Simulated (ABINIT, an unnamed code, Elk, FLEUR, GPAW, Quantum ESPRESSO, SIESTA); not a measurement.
One structure in several programs: Li2O (Fm-3m, 3 atoms in the cell)

Self-consistent single point.

```yaml
crystal:
  lattice:
    - [0.00000, 2.30884, 2.30884]
    - [2.30884, 0.00000, 2.30884]
    - [2.30884, 2.30884, 0.00000]
  atoms:
    - { symbol: Li, position: [0.25000, 0.25000, 0.25000] }
    - { symbol: Li, position: [0.75000, 0.75000, 0.75000] }
    - { symbol: O, position: [0.00000, 0.00000, 0.00000] }
```

All programs got the same cell, k-point mesh and kind of occupations (in the unnamed code's words: kpoints.mp_grid.grid = 12 12 12; scf.occupations.method = fermi_dirac; scf.occupations.width = 0.0007 Ry); potentials, basis and cutoffs are each program's usual ones.

```csv
code,model,gap on the mesh (eV),k-points,cutoff
Quantum ESPRESSO,"PBE, SSSP 1.1.2 efficiency (PBE) pseudopotentials",4.989,72,55 Ry
GPAW,"PBE, GPAW PAW datasets PBE (gpaw-data 1.0.1)",4.974,72,950 eV
FLEUR,"PBE, all-electron FLAPW (FLEUR), scalar-relativistic valence",5.018,72,Kmax 4.5 1/bohr
Elk,"PBE, all-electron FP-LAPW, Elk's shipped species files, default APW+lo basis",5.019,72,default
SIESTA,"GGA PBE, numerical atomic orbitals TZP, PseudoDojo PBE standard norm-conserving potentials (rewritten from UPF to PSML)",5.121,948,grid 400 Ry
unnamed code,"PBE, default PAW files",4.994,72,default
ABINIT,"PBE, norm-conserving pseudopotentials (PseudoDojo nc-sr-05 PBE standard)",5.009,72,42 Ha
```

Gaps are read on the mesh.

The spread over the programs that give each value: gap on the mesh within 0.147 eV.

The starting cell has typed, rounded lattice constants, without a prior relaxation at this level. Its lattice was rescaled by a random factor within 2.5 % of one.

Task: Why do the programs differ, and what cannot be compared?

Result: Differences of this kind can come from the potentials, where these differ, and from what each basis and cutoff leave unconverged. The valence holds different numbers of electrons (Quantum ESPRESSO 12, GPAW 8, FLEUR 8, SIESTA 12, the unnamed code 12, ABINIT 12). The zero of total energies and Fermi levels follows the potentials and each program's conventions, so they are not compared here. SIESTA uses small atom-centred bases, whose incompleteness enters pressures, forces and empty levels differently from a plane-wave cutoff. FLEUR and Elk treat all electrons, but the usual bases taken here (sphere radii, linearisation, local orbitals, empty states) were not tested for convergence, so the values are no reference for the others. The unnamed code's smearing width was typed in Ry to four decimals, so it matches the others to a few per cent. The programs reduce the same mesh by symmetry to different extents, which changes the work and not the result. In the gap, SIESTA (by 0.129) lies more than 0.12 eV from the median of the plane-wave programs.

Keys are those of the unnamed code.
